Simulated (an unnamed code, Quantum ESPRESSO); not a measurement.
# Screening and band shifts of 1T-CaClI, 2 layers, AB stacking, part 7 of 7

How does 1T-CaClI, 2 layers, AB stacking respond to a gate-like field without added charge?

Quantum ESPRESSO 7.5; plane-wave DFT, PBE, GBRV ultrasoft pseudopotentials; geometry and cross-check by the unnamed code with PAW datasets.

So far. Step 14 (Density by pp.x): The density integrates to 48.000 electrons, as the 48 of the input ask. Step 19 (Cross-check with the unnamed code: field 0.1 V/Å): At 0.1 V/Å the unnamed code's dipole is 0.1629 e Å against 0.1638 from pw.x.

### Step 23. Ground state, with emaxpos = 0.5

One more run, with a changed input.

Input file f1.bad.in:

```
&control
  prefix = 'f1.bad'
  outdir = './out'
  pseudo_dir = './pseudo'
  calculation = 'scf'
  tprnfor = .true.
  tefield = .true.
  dipfield = .true.
/
&system
  ibrav = 0
  nat = 6
  ntyp = 3
  ecutwfc = 40
  ecutrho = 200
  occupations = 'smearing'
  smearing = 'fd'
  degauss = 0.004
  edir = 3
  emaxpos = 0.5
  eopreg = 0.04
  eamp = 0.00194469
/
&electrons
  conv_thr = 1e-09
  mixing_beta = 0.4
  electron_maxstep = 100
  mixing_mode = 'plain'
/
ATOMIC_SPECIES
  I   126.9045  i_pbe_v1.uspp.F.UPF
  Ca  40.0780  ca_pbe_v1.uspp.F.UPF
  Cl  35.4500  cl_pbe_v1.4.uspp.F.UPF
CELL_PARAMETERS angstrom
  4.25924098959971 0.00000000000000 0.00000000000000
  -2.12962049479986 3.68861089783332 -0.00000000000000
  0.00000000000000 -0.00000000000000 26.69550169150000
ATOMIC_POSITIONS crystal
  I   0.666666666667 0.333333333333 0.322306698796
  Ca  -0.000000000000 -0.000000000000 0.393078157437
  Cl  0.333333333333 0.666666666667 0.441166258841
  I   0.000000000000 -0.000000000000 0.559586118880
  Ca  0.333333333333 0.666666666667 0.630134656969
  Cl  0.666666666667 0.333333333333 0.678841045977
K_POINTS automatic
  6 6 1 0 0 0
```

Started as:

```
> OMP_NUM_THREADS=1 mpirun -n 4 pw.x -nk 2 -in f1.bad.in > f1.bad.out
```

Output:

```text
[banner, memory and clock lines left out]
Program PWSCF v.7.5 starts
[citation notice left out]

[...]
bravais-lattice index     =            0
     lattice parameter (alat)  =       8.0488  a.u.
     unit-cell volume          =    2830.2822 (a.u.)^3
     number of atoms/cell      =            6
     number of atomic types    =            3
     number of electrons       =        48.00
     number of Kohn-Sham states=           29
     kinetic-energy cutoff     =      40.0000  Ry
     charge density cutoff     =     200.0000  Ry
     scf convergence threshold =      1.0E-09
     mixing beta               =       0.4000
     number of iterations used =            8  plain     mixing
     Exchange-correlation=  SLA  PW   PBX  PBC
                           (   1   4   3   4   0   0   0)

[...]
PseudoPot. # 1 for I  read from file:
     ./pseudo/i_pbe_v1.uspp.F.UPF
     Pseudo is Ultrasoft + core correction, Zval =  7.0
     Generated by new atomic code, or converted to UPF format
     Using radial grid of  893 points,  6 beta functions with:
                l(1) =   0
                l(2) =   0
                l(3) =   1
                l(4) =   1
                l(5) =   2
                l(6) =   2
     Q(r) pseudized with  8 coefficients,  rinner =    1.500   1.500   1.500
                                                       1.500   1.500

     PseudoPot. # 2 for Ca read from file:
     ./pseudo/ca_pbe_v1.uspp.F.UPF
     Pseudo is Ultrasoft + core correction, Zval = 10.0
     Generated by new atomic code, or converted to UPF format
     Using radial grid of  845 points,  6 beta functions with:
                l(1) =   0
                l(2) =   0
                l(3) =   1
                l(4) =   1
                l(5) =   2
                l(6) =   2
     Q(r) pseudized with  8 coefficients,  rinner =    1.500   1.500   1.500
                                                       1.500   1.500

     PseudoPot. # 3 for Cl read from file:
     ./pseudo/cl_pbe_v1.4.uspp.F.UPF
     Pseudo is Ultrasoft + core correction, Zval =  7.0
     Generated by new atomic code, or converted to UPF format
     Using radial grid of  909 points,  6 beta functions with:
                l(1) =   0
                l(2) =   0
                l(3) =   1
                l(4) =   1
                l(5) =   2
                l(6) =   2
     Q(r) pseudized with  8 coefficients,  rinner =    1.300   1.300   1.300
                                                       1.300   1.300

     atomic species   valence    mass     pseudopotential
     I                 7.00   126.90450     I ( 1.00)
     Ca               10.00    40.07800     Ca( 1.00)
     Cl                7.00    35.45000     Cl( 1.00)

     No symmetry found

[...]
number of k points=    20  Fermi-Dirac smearing, width (Ry)=  0.0040
[...]
Dense  grid:   134915 G-vectors     FFT dimensions: (  40,  40, 240)

     Smooth grid:    96683 G-vectors     FFT dimensions: (  36,  36, 216)

     Check: negative core charge=   -0.000002

     Initial potential from superposition of free atoms

     starting charge      47.9889, renormalised to      48.0000

     negative rho (up, down):  3.021E-02 0.000E+00

     Adding external electric field

     Computed dipole along edir(3) :
        Dipole              -35.5123 Ry au,        -90.2633 Debye
        Dipole field         -0.1577 Ry au,

        E field amplitude [Ha a.u.]:  1.9447E-03
        Potential amp.       15.4604 Ry
        Total length         48.4293 bohr

     Starting wfcs are   36 randomized atomic wfcs

     Self-consistent Calculation

     iteration #  1     ecut=    40.00 Ry     beta= 0.40
     Davidson diagonalization with overlap
     c_bands:  1 eigenvalues not converged
     c_bands:  1 eigenvalues not converged
     c_bands:  2 eigenvalues not converged
     c_bands:  1 eigenvalues not converged
     ethr =  1.00E-02,  avg # of iterations = 19.1

     negative rho (up, down):  2.380E-02 0.000E+00

     Adding external electric field

     Computed dipole along edir(3) :
        Dipole              359.9851 Ry au,        914.9909 Debye
        Dipole field          1.5983 Ry au,

        E field amplitude [Ha a.u.]:  1.9447E-03
        Potential amp.     -154.6230 Ry
        Total length         48.4293 bohr

     total energy              =    2675.46154699 Ry
     estimated scf accuracy    <    5152.75082089 Ry

     iteration #  2     ecut=    40.00 Ry     beta= 0.40
[...]
c_bands:  2 eigenvalues not converged
     c_bands:  1 eigenvalues not converged
     c_bands:  2 eigenvalues not converged
     c_bands:  1 eigenvalues not converged
[...]
negative rho (up, down):  1.233E-02 0.000E+00

[...]
Dipole              127.6909 Ry au,        324.5579 Debye
[...]
E field amplitude [Ha a.u.]:  1.9447E-03
[...]
total energy              =   -1709.06839964 Ry
     estimated scf accuracy    <   10040.28741217 Ry

     iteration #  3     ecut=    40.00 Ry     beta= 0.40
[...]
c_bands:  3 eigenvalues not converged
     c_bands:  2 eigenvalues not converged
     c_bands:  1 eigenvalues not converged
[...]
negative rho (up, down):  1.228E-02 0.000E+00

[...]
Dipole               77.5443 Ry au,        197.0980 Debye
[...]
E field amplitude [Ha a.u.]:  1.9447E-03
[...]
total energy              =   -1133.98282559 Ry
     estimated scf accuracy    <    6229.20546335 Ry

     iteration #  4     ecut=    40.00 Ry     beta= 0.40
[...]
negative rho (up, down):  2.201E-02 0.000E+00

[...]
Dipole              -11.1443 Ry au,        -28.3259 Debye
[...]
E field amplitude [Ha a.u.]:  1.9447E-03
[...]
total energy              =    -167.70407419 Ry
     estimated scf accuracy    <    5534.93821337 Ry

     iteration #  5     ecut=    40.00 Ry     beta= 0.40
[...]
negative rho (up, down):  1.455E-02 0.000E+00

[...]
Dipole                9.5897 Ry au,         24.3746 Debye
[...]
E field amplitude [Ha a.u.]:  1.9447E-03
[...]
total energy              =    -250.80648487 Ry
     estimated scf accuracy    <    4283.41727460 Ry

     iteration #  6     ecut=    40.00 Ry     beta= 0.40
[...]
negative rho (up, down):  1.267E-02 0.000E+00

[...]
Dipole               20.4455 Ry au,         51.9672 Debye
[...]
E field amplitude [Ha a.u.]:  1.9447E-03
[...]
total energy              =    -520.60284137 Ry
     estimated scf accuracy    <    4188.30180009 Ry

[...]
iteration # 72     ecut=    40.00 Ry     beta= 0.40
[...]
negative rho (up, down):  2.989E-02 0.000E+00

[...]
Dipole               -3.5795 Ry au,         -9.0982 Debye
[...]
E field amplitude [Ha a.u.]:  1.9447E-03
[...]
total energy              =    -347.93718304 Ry
     estimated scf accuracy    <       0.00000034 Ry

     iteration # 73     ecut=    40.00 Ry     beta= 0.40
[...]
negative rho (up, down):  2.989E-02 0.000E+00

[...]
Dipole               -3.5796 Ry au,         -9.0983 Debye
[...]
E field amplitude [Ha a.u.]:  1.9447E-03
[...]
total energy              =    -347.93718306 Ry
     estimated scf accuracy    <       0.00000010 Ry

     iteration # 74     ecut=    40.00 Ry     beta= 0.40
[...]
negative rho (up, down):  2.989E-02 0.000E+00

[...]
Dipole               -3.5795 Ry au,         -9.0983 Debye
[...]
E field amplitude [Ha a.u.]:  1.9447E-03
[...]
total energy              =    -347.93718306 Ry
     estimated scf accuracy    <          6.3E-09 Ry

     iteration # 75     ecut=    40.00 Ry     beta= 0.40
[...]
negative rho (up, down):  2.989E-02 0.000E+00

[...]
Dipole               -3.5796 Ry au,         -9.0985 Debye
[...]
E field amplitude [Ha a.u.]:  1.9447E-03
[...]
End of self-consistent calculation

          k = 0.0000 0.0000 0.0000 ( 12059 PWs)   bands (ev):

   -43.4941 -39.3784 -24.5912 -24.5048 -24.5048 -20.4002 -20.3672 -20.3672
   -17.9741 -16.9965 -13.1010 -11.7661  -6.8584  -6.4008  -6.4008  -5.8172
    -5.8172  -5.1759  -2.3740  -1.3924  -1.3924  -0.8125  -0.5153  -0.4990
    -0.4990   0.3926   0.3926   1.0219   1.6565

          k = 0.0000 0.1925 0.0000 ( 12038 PWs)   bands (ev):

   -43.4931 -39.3774 -24.5843 -24.5276 -24.5087 -20.3956 -20.3870 -20.3708
   -17.9331 -16.9295 -13.0645 -11.7040  -6.9365  -6.7150  -6.4265  -6.2299
    -5.9610  -5.1146  -2.2971  -1.6103  -1.3733  -1.0948  -0.6690  -0.6103
    -0.2330   0.4984   0.7489   1.1801   1.5759

[...]
the Fermi energy is    -0.5769 ev

!    total energy              =    -347.93718307 Ry
     estimated scf accuracy    <          2.2E-10 Ry
     smearing contrib. (-TS)   =      -0.00380075 Ry
     internal energy E=F+TS    =    -347.93338232 Ry

     The total energy is F=E-TS. E is the sum of the following terms:
     one-electron contribution =   -1436.87548150 Ry
     hartree contribution      =     724.04242795 Ry
     xc contribution           =    -139.90371390 Ry
     ewald contribution        =     504.73257076 Ry
     electric field correction =       0.07081438 Ry

     convergence has been achieved in  75 iterations

     negative rho (up, down):  2.989E-02 0.000E+00

     Forces acting on atoms (cartesian axes, Ry/au):

     atom    1 type  1   force =     0.00000010    0.00000008   -0.26412401
     atom    2 type  2   force =    -0.00000069   -0.00000044   -0.17391182
     atom    3 type  3   force =     0.00000019    0.00000009   -0.21468009
     atom    4 type  1   force =    -0.00000001    0.00000012    1.09764740
     atom    5 type  2   force =     0.00000018    0.00000008   -0.19939940
     atom    6 type  3   force =     0.00000023    0.00000007   -0.24553209

     Total force =     1.204562     Total SCF correction =     0.000061

[...]
```

Residual by cycle:

cycle, log10 residual and a bar from the least value:
```
        1        3.7 ##############################
        8        3.7 ##############################
       14        3.6 ##############################
       21        3.7 ##############################
       28        3.6 ##############################
       35        0.5 #######################
       41        2.4 ###########################
       48        0.3 ######################
       55        0.0 ######################
       62       -1.2 ###################
       68       -2.9 ###############
       75       -9.7
```

The SCF loop closed, but a setting was changed on purpose, so the numbers serve as a test and not as the result.

The fault put into the input: the sawtooth's jump inside the slab (system.emaxpos = 0.5).

Its levels count from the Fermi level, those of the unchanged run from the valence top, so they are not set side by side.

### Step 24. The arithmetic

α = Δp/E = (0.16385 − (0.08788)) e Å / 0.1 V/Å = 0.7597 e Å²/V; times e/(4πε₀) = 14.40 V Å this is 10.939 Å³. With A = 15.711 Å², 4πα/A = 8.750 Å.

### Step 25. What came out

```yaml
polarisability_along_the_normal_a_cell: 10.9 Å³
sheet_polarisability_4pi_alpha_a: 8.75 Å
dipole_without_a_field: 0.0879 e·Å
kohn_sham_ionisation_potential_upper_face: 5.61 eV
gap_along_the_path_at_0_v_a: 3.30 eV
gap_along_the_path_at_0p2_v_a: 3.74 eV
gap_along_the_path_at_0p3_v_a: 3.88 eV
```

What this shows: The sheet answers a field with a polarisability of 10.9 Å³ a cell, or 4πα/A = 8.75 Å (PBE, GBRV ultrasoft). In pw.x the dipole follows the field linearly over the range tried. A perfect conductor 8.75 Å thick would screen alike; the outer atoms lie 9.52 Å apart. At 0.1 V/Å the sheet takes 0.875 eV off the potential drop. At 0.2 V/Å the gap along the path goes from 3.30 to 3.74 eV. Quantum ESPRESSO and the unnamed code give 10.94 and 10.93 Å³ for the polarisability (pw.x from 0 and 0.1 V/Å, the unnamed code from ±0.1 V/Å), which agree. The ions stay at their zero-field places, so this is the electrons' response alone. Semilocal gaps are too small, and in strong fields empty levels can belong to the vacuum. Spin-orbit coupling is left out; depending on the atoms that carry the levels of interest, it can split and shift them by tens to hundreds of meV.

[Logs are printed without paths, hosts, clocks, repeated set-up lines and the standing remarks that a program may print on its own settings, such as how far it seeks lower states.]

[Hosts, paths, dates, database ids (printed as entryN), source tags and the programs' standing remarks are cut or masked in the printed files.]

[Maps of the electrostatic potential energy from the unnamed code leave out the sawtooth potential of an applied field or a dipole correction, so their vacuum need not be flat; planar profiles and work functions include it.]
